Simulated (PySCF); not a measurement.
Gas-phase reaction: 4 ZrCl₃OH + O₂ = 2 ZrCl₄.H₂O + 2 ZrO₂ + 4 Cl

Energies from PySCF, thermal terms from the rigid-rotor harmonic-oscillator model, ideal gas at 1 bar. S°(298 K) at PBE0/def2-TZVP differs from the NASA 1993 table for ZrO₂ (-6 J/mol/K); whether the harmonic model or the table's entry is off was not settled. † marks an energy on the PBE0/def2-TZVP geometry and frequencies; other levels use their own. Open shells (unrestricted): O₂ (multiplicity 3), Cl (multiplicity 2, electronic degeneracy 6); the rest are closed-shell singlets. Spin-orbit splitting is ignored; it lowers the true energy and changes the entropy of Cl. Zr: scalar-relativistic def2 core potential, no spin-orbit coupling. Adducts (ZrCl₄.H₂O) have no counterpoise correction, and HF, PBE, BLYP, B3LYP and PBE0 lack dispersion. ZrCl₃OH, ZrCl₄.H₂O: computed as isolated molecules; such fragments, hydroxides, amides, oligomers or adducts are transient or little studied in the gas. The harmonic model lacks anharmonicity and excited electronic states, which grow with temperature; levels with a mode under 35 cm⁻¹ are left out. Soft modes under 120 cm⁻¹ make the harmonic entropy rough for ZrCl₃OH, ZrCl₄.H₂O.

```json
[
 {"level": "PBE/def2-SVP", "ΔE electronic, kJ": "1665", "ΔH°(298 K), kJ": "1668", "ΔS°(298 K), J/K": "358", "ΔG°(1000 K), kJ": "1316"},
 {"level": "PBE0/def2-QZVP†", "ΔE electronic, kJ": "1661", "ΔH°(298 K), kJ": "1666", "ΔS°(298 K), J/K": "355", "ΔG°(1000 K), kJ": "1318"},
 {"level": "PBE0/def2-SVP†", "ΔE electronic, kJ": "1702", "ΔH°(298 K), kJ": "1707", "ΔS°(298 K), J/K": "355", "ΔG°(1000 K), kJ": "1359"},
 {"level": "PBE0/def2-TZVP", "ΔE electronic, kJ": "1667", "ΔH°(298 K), kJ": "1672", "ΔS°(298 K), J/K": "355", "ΔG°(1000 K), kJ": "1324"},
 {"level": "r2SCAN/def2-TZVP†", "ΔE electronic, kJ": "1670", "ΔH°(298 K), kJ": "1675", "ΔS°(298 K), J/K": "355", "ΔG°(1000 K), kJ": "1327"},
 {"level": "ωB97M-V/def2-TZVP†", "ΔE electronic, kJ": "1685", "ΔH°(298 K), kJ": "1690", "ΔS°(298 K), J/K": "355", "ΔG°(1000 K), kJ": "1342"},
 {"level": "ωB97X-V/def2-TZVP†", "ΔE electronic, kJ": "1698", "ΔH°(298 K), kJ": "1703", "ΔS°(298 K), J/K": "355", "ΔG°(1000 K), kJ": "1355"}
]
```
ΔH° is lowest at PBE0/def2-QZVP† and highest at PBE0/def2-SVP†. No reference value is set beside these.
